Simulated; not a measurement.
# KYBeF6 (P2_1/m): the host for defect calculations, part 2 of 3

Aim: the runs on the perfect crystal KYBeF6 (P2_1/m) that a defect calculation needs first.

Plane-wave PAW DFT, PBEsol; relaxation of the host's cell and atoms; PAW set soft_1 (the session's first sound run).

So far: Set-up; Host cell relaxation.

## 3. Dielectric tensors of the host

The response to a uniform electric field gives the electronic dielectric tensor.

This step: plane-wave PAW DFPT, PBEsol; dielectric tensors, Born charges and zone-centre modes of the host; PAW set soft_1.

Input file eps/input.yaml:

```yaml
crystal:
  lattice:
    - [6.3376201616, 0.0, -7.50202e-05]
    - [0.0, 5.7890707191, 0.0]
    - [-2.7216932221, 0.0, 6.4473155707]
  atoms:
    - { symbol: K, position: [0.0684865047, 0.25, 0.2041958831] }
    - { symbol: K, position: [0.9315134953, 0.75, 0.7958041169] }
    - { symbol: "Y", position: [0.3879122954, 0.25, 0.8204750034] }
    - { symbol: "Y", position: [0.6120877046, 0.75, 0.1795249966] }
    - { symbol: Be, position: [0.7683917901, 0.25, 0.5369881581] }
    - { symbol: Be, position: [0.2316082099, 0.75, 0.4630118419] }
    - { symbol: F, position: [0.7701087288, 0.4656889228, 0.4051056065] }
    - { symbol: F, position: [0.2298912712, 0.5343110772, 0.5948943935] }
    - { symbol: F, position: [0.2298912712, 0.9656889228, 0.5948943935] }
    - { symbol: F, position: [0.7701087288, 0.0343110772, 0.4051056065] }
    - { symbol: F, position: [0.5555345005, 0.25, 0.5900621254] }
    - { symbol: F, position: [0.4444654995, 0.75, 0.4099378746] }
    - { symbol: F, position: [0.6805620537, 0.4981365697, 0.9648059924] }
    - { symbol: F, position: [0.3194379463, 0.5018634303, 0.0351940076] }
    - { symbol: F, position: [0.3194379463, 0.9981365697, 0.0351940076] }
    - { symbol: F, position: [0.6805620537, 0.0018634303, 0.9648059924] }
    - { symbol: F, position: [0.9892282173, 0.25, 0.7405901043] }
    - { symbol: F, position: [0.0107717827, 0.75, 0.2594098957] }
basis:
  ecutwfc: 420
hamiltonian:
  xc: pbesol
  pseudopotentials: { kind: paw, paw: { folder: soft_1 }, xc_functional: pbe }
kpoints:
  mp_grid: { grid: [4, 4, 4] }
scf:
  occupations: { method: fixed }
  max_iter: 100
phonons:
  method: dfpt
  dielectric: true
  rigid_motions: translations
```

Command:

```console
$ dft run input.yaml --threads 8 --pin off --max-ram 15073MiB --backend cpu --events-out ev --progress --plain --runs-dir out
```

Numbers of over 12 decimals in the logs are rounded to 6 here.

The log of the run:

```text
[...]
Crystal: 18 atoms, lattice volume = 236.544 Å³
Basis set: ecut = 420 eV, 4643 PW (Γ), exchange–correlation on 90×80×96 points (8 copies of the dense FFT grid, shifted against one another)
Bands: 82, of which v1, the nominal top of the filled ones, is band 64 counted from 1 (63 counted from 0)
Symmetry: 4 space group operations
k-points: 36 of 64 (irreducible under 1 space group operation, time reversal used)
[...]
SCF iter   1: F=—  HF=-20449.053990 eV  |F-HF|=—  |Δ(HF+E_count)|=         —  Δρ=9.82e-2  dr2=2.72e1  ethr=3.10e-3  ⟨swp⟩=4.6  Hψ=9804  notcnv=0  defer=570
[...]
SCF iter  14: F=-20439.730401 eV  HF=-20439.730401 eV  |F-HF|=2.55e-11  |Δ(HF+E_count)|=  8.73e-11  Δρ=1.10e-7  dr2=2.41e-11  ethr=1.00e-12  ⟨swp⟩=15.0  Hψ=20112  notcnv=0
SCF 1 converged in 14 iterations: F = -20439.730401 eV  dr2 = 2.41e-11
[...]
NSCF: frozen V_eff on 2 k-points
DFPT response loops at Γ: preconditioner auto → none (the input reference at scf.mixing.eps_inf says where Resta's filter doesn't serve); β = 0.50; Broyden in place of MSR1
SCF converged after 14 iterations
Free energy (F): -20439.730401 eV
[...]
Internal energy: -20439.730401 eV  (E = F + TS)
E sigma→0 (E₀):  -20439.730401 eV
Fermi energy:    2.192171 eV
[...]
--- Band table (eV; the first three rows and the last of 36) ---
[...]
[... further k-points left out ...]
--- Phonons (Γ-DFPT): 21 representative perturbations + reference, on 36 of 64 k-points (Σ response iterations 87) ---
  k mesh reduced under 1 symmetry operation, with k and −k counted as one. Each operation leaves every solved perturbation unchanged. A smaller set is not considered because the run solves the response to a homogeneous field
  ASR residual: 7.059e-5 → 0.000e0 eV/Å²; symmetrization residual: 7.355e-6 eV/Å²
  ASR residual per site (eV/Å²): 4.75e-5 4.75e-5 2.77e-5 2.77e-5 5.08e-5 5.08e-5 7.06e-5 7.06e-5 7.06e-5 7.06e-5 5.75e-5 5.75e-5 4.04e-5 4.04e-5 4.04e-5 4.04e-5 6.35e-5 6.35e-5
  Γ frequencies (cm⁻¹): 0.00 0.00 0.00 48.62 54.31 86.96 89.86 96.86 97.71 101.87 104.89 106.79 128.25 132.38 145.74 146.08 151.54 165.95 181.35 189.87 191.77 193.35 206.73 214.52 227.69 228.45 228.77 229.94 237.67 243.46 268.71 283.19 287.23 314.66 315.57 [...]
  ε∞ (high-frequency dielectric tensor):
        2.198659    -0.000000    -0.002182
       -0.000000     2.258667     0.000000
       -0.002182    -0.000000     2.201902
  ε⁰ (static dielectric tensor: ions relaxed, cell fixed):
        7.709943     0.000000     0.519499
        0.000000     8.838206     0.000000
        0.519499     0.000000     8.606084
  ε⁰ − ε∞ (ionic part):
        5.511284     0.000000     0.521681
        0.000000     6.579539     0.000000
        0.521681     0.000000     6.404183
  softest optical mode at Γ: 48.62 cm⁻¹; the repairs (sum rule, projections) moved no ω² at Γ by more than (3.69 cm⁻¹)²
  Born effective charges Z* (e; rows j = field, columns β = displacement):
    site 0:
         1.28565   -0.00000   -0.02260
        -0.00000    1.20440   -0.00000
        -0.02611    0.00000    1.18272
    site 1:
         1.28565   -0.00000   -0.02260
        -0.00000    1.20440   -0.00000
        -0.02611    0.00000    1.18272
    site 2:
         3.34584   -0.00000   -0.03148
        -0.00000    3.84464    0.00000
         0.08459    0.00000    3.53438
    site 3:
         3.34584   -0.00000   -0.03148
        -0.00000    3.84464   -0.00000
         0.08459    0.00000    3.53438
    site 4:
         1.94726   -0.00000    0.11234
        -0.00000    1.93571   -0.00000
        -0.17992    0.00000    1.93198
    site 5:
         1.94726   -0.00000    0.11234
        -0.00000    1.93571    0.00000
        -0.17992    0.00000    1.93198
    site 6:
        -0.74404    0.01577   -0.02208
        -0.00610   -1.41390    0.52269
         0.01987    0.50913   -1.18295
    site 7:
        -0.74404    0.01577   -0.02208
        -0.00610   -1.41390    0.52269
         0.01987    0.50913   -1.18295
    site 8:
        -0.74404   -0.01577   -0.02208
         0.00610   -1.41390   -0.52269
         0.01987   -0.50913   -1.18295
    site 9:
        -0.74404   -0.01577   -0.02208
         0.00610   -1.41390   -0.52269
         0.01987   -0.50913   -1.18295
    site 10:
        -1.55309   -0.00000    0.39647
[...]
site 11:
[...]
site 12:
[...]
site 13:
[...]
site 14:
[...]
site 15:
[...]
site 16:
[...]
site 17:
[...]
Z* charge neutrality: 1.241e-4 e pre-enforcement
  k-mesh period / interband length: 23.2 Å / 0.84 Å = 27.50 at k = (0.0000, 0.0000, 0.0000), direct gap 7.599 eV — 14 or more, which is no proof of convergence
  optical modes at Γ without the LO–TO term, one row a degenerate level:
      ω (cm⁻¹)  modes    IR ((D/Å)²/amu)
[...]
optical modes at Γ + LO–TO along q̂ = [1.0000, 0.0000, 0.0000]:
      ω (cm⁻¹)  modes    IR ((D/Å)²/amu)
[...]
optical modes at Γ + LO–TO along q̂ = [0.0000, 1.0000, 0.0000]:
      ω (cm⁻¹)  modes    IR ((D/Å)²/amu)
[...]
optical modes at Γ + LO–TO along q̂ = [0.0000, 0.0000, 1.0000]:
      ω (cm⁻¹)  modes    IR ((D/Å)²/amu)
[...]
415.14      1             1.0757
        417.59      1             0.0000
        438.82      1             5.5965
        454.95      1             5.5488
        587.72      1             0.0482
        610.29      1             0.0000
        765.10      1            27.4305
        768.48      1             0.0000
        785.82      1             0.0000
        804.14      1            26.7864
        837.07      1             0.0000
        895.45      1            32.4983
```

The job ended after 11 min (8 threads of Arm Neoverse N1, shared host; peak memory 3.4 GiB).

In the SCF lines HF is the Harris–Foulkes energy and dr2 the Hartree energy of the density residual, in eV; the loop may stop once dr2 is under the threshold and the program's other checks hold. Hψ counts applications of the Hamiltonian.

Electronic dielectric tensor:

```
2.20 0.00 0.00
0.00 2.26 0.00
0.00 0.00 2.20
```

Static dielectric tensor:

```
7.71 0.00 0.52
0.00 8.84 0.00
0.52 0.00 8.61
```

The principal values of the electronic dielectric tensor are 2.20, 2.20 and 2.26. The principal values of the static dielectric tensor are 7.47, 8.84 and 8.84.

## 4. Primitive cell on a dense mesh

A dense mesh gives the host's converged energy, against which the supercell's sampling is tested.

This step: plane-wave PAW DFT, PBEsol; single point of the host's primitive cell on a dense mesh; PAW set soft_1.

dense/input.yaml, as its differences from eps/input.yaml of step 3:

```diff
@@ -26,2 +26,3 @@
   ecutwfc: 420
+  xc_grid: 2
 hamiltonian:
@@ -30,9 +31,5 @@
 kpoints:
-  mp_grid: { grid: [4, 4, 4] }
+  mp_grid: { grid: [5, 5, 4] }
 scf:
-  occupations: { method: fixed }
-  max_iter: 100
-phonons:
-  method: dfpt
-  dielectric: true
-  rigid_motions: translations
+  occupations: { method: fermi_dirac, width: 0.01 }
+  max_iter: 80
```

The log of the run:

```text
[...]
Crystal: 18 atoms, lattice volume = 236.544 Å³
Basis set: ecut = 420 eV, 4643 PW (Γ), exchange–correlation on 90×80×96 points (8 copies of the dense FFT grid, shifted against one another)
Bands: 82, of which v1, the nominal top of the filled ones, is band 64 counted from 1 (63 counted from 0)
Symmetry: 4 space group operations
[...]
k-points: 33 of 100
[...]
SCF iter   1: F=—  HF=-20449.053331 eV  |F-HF|=—  |Δ(HF+E_count)|=         —  Δρ=9.82e-2  dr2=2.72e1  ethr=3.10e-3  ⟨swp⟩=6.1  Hψ=10767  notcnv=0  defer=126
[...]
SCF iter  11: F=-20439.730344 eV  HF=-20439.730344 eV  |F-HF|=9.76e-9  |Δ(HF+E_count)|=   1.37e-7  Δρ=3.10e-6  dr2=2.67e-8  ethr=1.85e-10  ⟨swp⟩=2.0  Hψ=4686  notcnv=0
SCF 1 converged in 11 iterations: F = -20439.730344 eV  dr2 = 2.67e-8
[...]
SCF converged after 11 iterations
Free energy (F): -20439.730344 eV
[...]
Internal energy: -20439.730344 eV  (E = F + TS)
E sigma→0 (E₀):  -20439.730344 eV
Fermi energy:    5.934027 eV
[...]
```

It took 9.5 s on 8 threads; peak memory 1.3 GiB.

## 5. Self-consistent run

This step: plane-wave PAW DFT, PBEsol; single point of the defect-free supercell, a test of its k-points; PAW set soft_1.

System of this step: KYBeF6 (P2_1/m). Symmetry: P2_1/m, No. 11, monoclinic system. The conventional cell has a = 6.338 Å, b = 5.789 Å, c = 6.998 Å, α = 90.00°, β = 112.89°, γ = 90.00°. Nearest to K lie 12 F at 2.74 to 3.22 Å. Nearest to Y lie 8 F at 2.23 to 2.37 Å. Nearest to Be lie 4 F at 1.53 to 1.56 Å. Nearest to F lie 1 Be at 1.56 Å and 1 Y at 2.23 Å and 2 K at 3.01 to 3.03 Å. Nearest to F lie 1 Be at 1.53 Å and 1 Y at 2.25 Å and 1 K at 3.22 Å. Nearest to F lie 2 Y at 2.25 Å and 2 K at 2.74 to 2.78 Å. Farther neighbours and most contacts between anions are not listed.

Input file pristine.sampling/input.yaml:

```yaml
crystal:
  lattice:
    - [-2.7216932221, 5.7890707191, 6.4473155707]
    - [3.6159269395, 0.0, 6.4472405506]
    - [6.3376201616, 5.7890707191, -7.50202e-05]
  atoms:
    - { symbol: K, position: [0.1928546892, 0.0113411939, 0.0571453108] }
    - { symbol: K, position: [0.6928546892, 0.5113411939, 0.5571453108] }
    - { symbol: K, position: [0.3071453108, 0.4886588061, 0.4428546892] }
    - { symbol: K, position: [0.8071453108, 0.9886588061, 0.9428546892] }
    - { symbol: "Y", position: [0.341281354, 0.4791936494, 0.908718646] }
    - { symbol: "Y", position: [0.841281354, 0.9791936494, 0.408718646] }
    - { symbol: "Y", position: [0.158718646, 0.0208063506, 0.591281354] }
    - { symbol: "Y", position: [0.658718646, 0.5208063506, 0.091281354] }
    - { symbol: Be, position: [0.009298184, 0.5276899741, 0.240701816] }
    - { symbol: Be, position: [0.509298184, 0.0276899741, 0.740701816] }
    - { symbol: Be, position: [0.490701816, 0.9723100259, 0.259298184] }
    - { symbol: Be, position: [0.990701816, 0.4723100259, 0.759298184] }
    - { symbol: F, position: [0.0503429002, 0.3547627063, 0.4153460226] }
    - { symbol: F, position: [0.5503429002, 0.8547627063, 0.9153460226] }
    - { symbol: F, position: [0.4496570998, 0.1452372937, 0.0846539774] }
    - { symbol: F, position: [0.9496570998, 0.6452372937, 0.5846539774] }
    - { symbol: F, position: [0.1653460226, 0.4295483709, 0.8003429002] }
    - { symbol: F, position: [0.6653460226, 0.9295483709, 0.3003429002] }
    - { symbol: F, position: [0.3346539774, 0.0704516291, 0.6996570998] }
    - { symbol: F, position: [0.8346539774, 0.5704516291, 0.1996570998] }
    - { symbol: F, position: [0.1422638125, 0.447798313, 0.1077361875] }
    - { symbol: F, position: [0.6422638125, 0.947798313, 0.6077361875] }
    - { symbol: F, position: [0.3577361875, 0.052201687, 0.3922638125] }
    - { symbol: F, position: [0.8577361875, 0.552201687, 0.8922638125] }
    - { symbol: F, position: [0.3911902542, 0.5736157382, 0.1069463155] }
    - { symbol: F, position: [0.8911902542, 0.0736157382, 0.6069463155] }
    - { symbol: F, position: [0.1088097458, 0.9263842618, 0.3930536845] }
    - { symbol: F, position: [0.6088097458, 0.4263842618, 0.8930536845] }
    - { symbol: F, position: [0.3569463155, 0.6782476921, 0.6411902542] }
    - { symbol: F, position: [0.8569463155, 0.1782476921, 0.1411902542] }
    - { symbol: F, position: [0.1430536845, 0.8217523079, 0.8588097458] }
    - { symbol: F, position: [0.6430536845, 0.3217523079, 0.3588097458] }
    - { symbol: F, position: [0.5006809435, 0.2399091608, 0.7493190565] }
    - { symbol: F, position: [1.0006809435, 0.7399091608, 0.2493190565] }
    - { symbol: F, position: [-0.0006809435, 0.2600908392, 0.7506809435] }
    - { symbol: F, position: [0.4993190565, 0.7600908392, 0.2506809435] }
basis:
  ecutwfc: 420
  xc_grid: 2
hamiltonian:
  xc: pbesol
  pseudopotentials: { kind: paw, paw: { folder: soft_1 }, xc_functional: pbe }
kpoints:
  mp_grid: { grid: [1, 1, 1], shift: [0.25, 0.25, 0.25] }
scf:
  occupations: { method: fermi_dirac, width: 0.01 }
  max_iter: 80
```

The log of the run:

```text
[...]
Crystal: 36 atoms, lattice volume = 473.088 Å³
Basis set: ecut = 420 eV, 9279 PW (Γ), exchange–correlation on 128×100×120 points (8 copies of the dense FFT grid, shifted against one another)
Bands: 164, of which v1, the nominal top of the filled ones, is band 128 counted from 1 (127 counted from 0)
Symmetry: 4 space group operations
k-points: 1
[...]
SCF iter   1: F=—  HF=-40898.069427 eV  |F-HF|=—  |Δ(HF+E_count)|=         —  Δρ=9.82e-2  dr2=5.45e1  ethr=3.10e-3  ⟨swp⟩=6.0  Hψ=652  notcnv=0  defer=10
[...]
SCF iter  11: F=-40879.432204 eV  HF=-40879.432204 eV  |F-HF|=9.20e-9  |Δ(HF+E_count)|=   3.51e-7  Δρ=3.74e-6  dr2=6.48e-8  ethr=1.85e-10  ⟨swp⟩=2.0  Hψ=280  notcnv=0
SCF 1 converged in 11 iterations: F = -40879.432204 eV  dr2 = 6.48e-8
[...]
SCF converged after 11 iterations
Free energy (F): -40879.432204 eV
[...]
Internal energy: -40879.432204 eV  (E = F + TS)
E sigma→0 (E₀):  -40879.432204 eV
Fermi energy:    6.054622 eV
[...]
```

The job ended after 2.5 s (8 threads; peak memory 0.78 GiB).

This step gave:

* energy over dense mesh: 7.91e-4 eV/atom

[end of part 2 of 3]

[Logs are printed without paths, hosts, clocks, repeated set-up lines and the standing remarks that a program may print on its own settings, such as how far it seeks lower states.]

[Hosts, paths, dates, database ids (printed as entryN), source tags and the programs' standing remarks are cut or masked in the printed files.]

[Runs of the host that timed out are not shown.]

[For some hosts the program warned that the k-mesh of the response run may be too coarse for force constants and the static dielectric constant; such warnings are not always shown.]
